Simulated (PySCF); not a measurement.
Gas-phase reaction: AlHCl2 + H2O2 → AlH3 + Cl2 + O2

Method: PySCF energies (xtb for GFN2) plus ideal-gas RRHO corrections (1 bar). S°(298 K) at PBE0/def2-TZVP differs from the NASA 1993 table for H2O2 (-8 J/mol/K); whether the harmonic model or the table's entry is off was not settled. † marks an energy on the PBE0/def2-TZVP geometry and frequencies; other levels use their own. CCSD(T) freezes the core. 6-31G* has spherical d functions here. Open shells (unrestricted): O2 (multiplicity 3); the rest are closed-shell singlets. GFN2 has no spin-polarisation term. B3LYP is the form with VWN-RPA correlation. No R ln 2 is added for the mirror-image form of H2O2. AlHCl2, AlH3: computed as isolated molecules; such fragments, hydroxides, amides, oligomers or adducts are transient or little studied in the gas. CCSD(T) isn't extrapolated to the basis-set limit; its ΔH°(298 K) is 592.1 kJ in def2-SVP and 613.0 kJ in def2-TZVPP. The harmonic model lacks anharmonicity and excited electronic states, which grow with temperature; levels with a mode under 35 cm⁻¹ are left out. Internal rotation in H2O2 is treated as a harmonic vibration of one conformer, which makes the entropy rough. Warning, point group unlike the PBE0 one: H2O2 (GFN2-xTB).

ΔH° and ΔS° at 298 K: B3LYP/def2-TZVP† 568 kJ, 120 J/K; BLYP/def2-TZVP† 544 kJ, 120 J/K; CCSD(T)/def2-TZVPP† 613 kJ, 120 J/K; GFN2-xTB 780 kJ, 116 J/K; HF/6-31G* 525 kJ, 121 J/K.

**Question.** With the heat capacities included, give log10 K (1 bar) at 1200, 1400, 1600, 2000, 2500 K from B3LYP/def2-TZVP†, BLYP/def2-TZVP†, CCSD(T)/def2-TZVPP†, GFN2-xTB, HF/6-31G*.

**Answer.** 
```csv
T (K),B3LYP/def2-TZVP†,BLYP/def2-TZVP†,CCSD(T)/def2-TZVPP†,GFN2-xTB,HF/6-31G*
1200,-18.5,-17.4,-20.4,-27.9,-16.5
1400,-14.9,-14.0,-16.6,-23.0,-13.2
1600,-12.3,-11.5,-13.7,-19.4,-10.8
2000,-8.6,-7.9,-9.7,-14.3,-7.3
2500,-5.6,-5.1,-6.5,-10.2,-4.6
```
